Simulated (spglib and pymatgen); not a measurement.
Total pair distribution g(r) of the ideal crystal, all pairs weighted alike, broadened by a Gaussian of σ = 0.08 Å:

(r (Å), g(r)): (2.4, 0.00); (2.5, 0.10); (2.6, 0.70); (2.7, 1.82); (2.8, 2.46); (2.9, 1.90); (3.0, 1.07); (3.1, 1.09); (3.2, 0.65); (3.3, 1.03); (3.4, 3.13); (3.5, 3.46); (3.6, 1.69); (3.7, 1.35); (3.8, 1.51); (3.9, 1.29); (4.0, 0.36); (4.1, 0.02); (4.2, 0.00); (4.3, 0.01); (4.4, 0.13); (4.5, 0.25); (4.6, 0.15); (4.7, 0.53); (4.8, 1.34); (4.9, 1.60); (5.0, 1.37); (5.1, 0.69); (5.2, 0.63); (5.3, 0.83); (5.4, 1.39); (5.5, 1.70); (5.6, 1.29); (5.7, 1.07); (5.8, 1.19); (5.9, 1.12); (6.0, 0.90)

**Question.** Which structure gives this pair distribution?
A) TmS, Fm-3m (No. 225), a = b = c = 5.4067 Å, α = β = γ = 90.00°
B) TmRu2, P6₃/mmc (No. 194), a = b = 5.2421 Å, c = 8.8715 Å, α = β = 90.00°, γ = 120.00°
C) Tm3Ru, Pnma (No. 62), a = 7.2078 Å, b = 8.9464 Å, c = 6.1996 Å, α = β = γ = 90.00°
D) AlRu, Pm-3m (No. 221), a = b = c = 2.9825 Å, α = β = γ = 90.00°

**Answer.** C, Tm3Ru, Pnma (No. 62), a = 7.2078 Å, b = 8.9464 Å, c = 6.1996 Å, α = β = γ = 90.00°

Other candidates: AlRu, DFT-relaxed, Materials Project mp-542569; TmRu2, DFT-relaxed, Materials Project mp-1101770; TmS, DFT-relaxed, Materials Project mp-1766.

Structure: Materials Project mp-1207837, relaxed with DFT. (spglib and pymatgen; tolerance 0.01 Å.)
